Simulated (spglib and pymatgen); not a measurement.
Space group P2₁/c (No. 14); a = 5.041 Å, b = 6.347 Å, c = 5.283 Å, α = γ = 90.00°, β = 113.56°

```tsv
atom	site	symmetry	x	y	z
Cu	4e	1	0.0113	0.3791	0.2426
H	4e	1	0.6102	0.1370	0.2503
O	4e	1	0.1745	0.6384	0.1635
F	4e	1	0.2728	0.1130	0.1302
```

### Question
Decompose the zone-centre vibrations into irreducible representations and say which are IR or Raman active.

### Answer
Point group 2/m, 16 atoms in the primitive cell, 48 modes. Γ = 12Ag + 12Bg + 12Au + 12Bu. Acoustic: Au + 2Bu. IR active: 11Au + 10Bu. Raman active: 12Ag + 12Bg. Silent: none. (Labels as in phonopy's character tables, standard setting.)

Coordinates from mp-24242 of the Materials Project (computed, not measured). Worked out with spglib and pymatgen to 0.01 Å.
